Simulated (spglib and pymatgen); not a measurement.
Space group C2/m (No. 12); a = 19.099 Å, b = 3.878 Å, c = 9.303 Å, α = γ = 90.00°, β = 103.21°

```
atom  site  symmetry       x       y       z
----  ----  --------  ------  ------  ------
K       2d       2/m  0.0000  0.5000  0.5000
In      4i         m  0.2873  0.0000  0.6622
In      4i         m  0.3550  0.0000  0.0916
In      2a       2/m  0.0000  0.0000  0.0000
S       4i         m  0.1646  0.0000  0.4757
S       4i         m  0.0688  0.0000  0.7838
S       4i         m  0.0855  0.5000  0.1242
S       4i         m  0.2380  0.0000  0.1541
```

Task: How many optical modes are there at Γ, of which symmetry, and which show in IR and Raman spectra?

Result: Point group 2/m, 14 atoms in the primitive cell, 42 modes. Γ = 12Ag + 6Bg + 8Au + 16Bu. Acoustic: Au + 2Bu. IR active: 7Au + 14Bu. Raman active: 12Ag + 6Bg. Silent: none. (Labels as in phonopy's character tables, standard setting.)

Task: Can this crystal be polar, piezoelectric or chiral, and how many independent tensor components has it?

Result: 
- Point group: 2/m
- Centre of inversion: yes
- Chiral (Sohncke) group: no
- Spontaneous polarisation: forbidden
- Dielectric tensor: 4 independent; non-zero ε11, ε22, ε33, ε13
- Piezoelectric tensor: all zero
- Elastic tensor: 13 independent; non-zero C11, C12, C13, C15, C22, C23, C25, C33, C35, C44, C46, C55, C66

(Cartesian frame: b along y, a along x; Voigt indices.)

Structure: Materials Project mp-22199, relaxed with DFT. By spglib and pymatgen, symprec 0.01 Å.
